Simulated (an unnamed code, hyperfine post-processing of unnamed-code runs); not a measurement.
# From spin density to shift: 43Ca in CaMnO2

A spin-polarised calculation (DFT, PBEsol+U, plane-wave PAW, default files (PAW set soft_2), collinear spin, scalar-relativistic; the unnamed code) with all Mn moments parallel (S = 2.5 each) puts a spin density ρ↑ − ρ↓ of -0.003406 e/Å³, counted along the moments, at one Ca nucleus (8 Mn through links of 90° (16)). Take g = 2, spin-only moments and Θ = 0 K (a pure Curie law); γ/2π of 43Ca is -2.8689 MHz/T.

**Task.** Find the contact field, the hyperfine constant and the contact shift at 298 K and 360 K, supposing that the crystal is a paramagnet with these local moments at both.

1. A spin density ρ_s carries a moment density μB ρ_s, and the contact field is B_c = (2μ₀/3) μB ρ_s. For 1 e/Å³ that is 7.769 T, so B_c = -0.02646 T.

2. With H = A S·I summed over the ions, A = γB_c/(2πS) = -2.8689 × −0.02646 / 2.5 = 0.0304 MHz.

3. In a field B0 the paramagnet reaches only a fraction of saturation, M/M_sat = g μB (S + 1) B0 / [3 k_B (T − Θ)]. At 298 K this is 5.2595e-03 per tesla, or 3.71 % at 7.05 T.

4. The shift is that fraction of B_c over B0, so B0 drops out: δ = -0.02646 × 5.2595e-03 × 10⁶ = -139 ppm at 298 K.

5. At 360 K it scales by (298 − Θ)/(360 − Θ) = 0.828, to -115 ppm.

6. The sign says that the spin at the nucleus is opposite to the Mn moments, as where spin polarisation outweighs delocalisation. Over this level and the 2 others of the session's ladder with the same moment and an open gap (any hybrids aside), the field runs from -0.606 to -0.0265 T. Spin flips in this cell gave a rough Θ of -108 K, not relied on, which would scale the first shift by 0.73. The flip reverses only 2 of the 4 nearest couplings; if all are alike and farther ones are small, Θ would be near -216 K, and at 298 K every shift would be 0.58 times the value at Θ = 0. The valence electrons alone give -0.0414 T; the rest is the cores' response, which is the less certain part. Orbital and pseudocontact parts are not included.

Measured cost of this study's runs, whether or not they are used above (unnamed code, CaMnO2, 8 atoms), all on 4 threads of Arm Neoverse N1, shared host:

| run | level | k-mesh | cutoff | runs | wall time |
| --- | --- | --- | --- | --- | --- |
| relaxation of atoms and fields at the nuclei | PBEsol+U, spin-polarised | 3×6×4 | 420 eV | 1 | 11 s |
| SCF and fields at the nuclei | PBEsol+U, spin-polarised | 3×6×5 | 420 eV | 3 | 12 to 13 s each |
| SCF and fields at the nuclei | r2SCAN+U, spin-polarised | 3×6×5 | 500 eV | 1 | 30 s |
| SCF and fields at the nuclei | HSE06, spin-polarised | 2×4×3 | 420 eV | 1 | 53 s |
| SCF and fields at the nuclei (altered settings) | PBEsol+U, spin-polarised | 3×6×5 | 930 eV | 1 | 27 s |
| SCF and fields at the nuclei (altered settings) | PBEsol+U, spin-polarised | 1×2×2 | 420 eV | 1 | 3.3 s |

[Hosts, paths, dates, database ids (printed as entryN), source tags and the programs' standing remarks are cut or masked in the printed files.]
